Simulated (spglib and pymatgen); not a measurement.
## Pr(BO$_{2}$)$_{3}$ in C2/c

```cif
data_B12O24Pr4
_chemical_formula_sum 'Pr4 B12 O24'
_space_group_name_H-M_alt 'C2/c'
_space_group_IT_number 15
_space_group_name_Hall '-C 2yc'
_cell_length_a 9.84433
_cell_length_b 8.14028
_cell_length_c 6.39778
_cell_angle_alpha 90.000
_cell_angle_beta 126.599
_cell_angle_gamma 90.000
loop_
_atom_site_label
_atom_site_type_symbol
_atom_site_symmetry_multiplicity
_atom_site_Wyckoff_symbol
_atom_site_fract_x
_atom_site_fract_y
_atom_site_fract_z
_atom_site_occupancy
Pr1 Pr 4 e 0.00000 0.30135 0.25000 1
B1 B 4 e 0.00000 0.72167 0.25000 1
B2 B 8 f 0.22590 0.06770 0.08382 1
O1 O 8 f 0.20137 0.08676 0.50133 1
O2 O 8 f 0.39431 0.11314 0.28717 1
O3 O 8 f 0.39758 0.31275 0.00807 1
```

Task: Decompose the zone-centre vibrations into irreducible representations and say which are IR or Raman active.

Result: Point group 2/m, 20 atoms in the primitive cell, 60 modes. Γ = 14Ag + 16Bg + 14Au + 16Bu. Acoustic: Au + 2Bu. IR active: 13Au + 14Bu. Raman active: 14Ag + 16Bg. Silent: none. (Labels as in phonopy's character tables, standard setting.)

Structure: Materials Project mp-11183, relaxed with DFT. (spglib and pymatgen; tolerance 0.01 Å.)
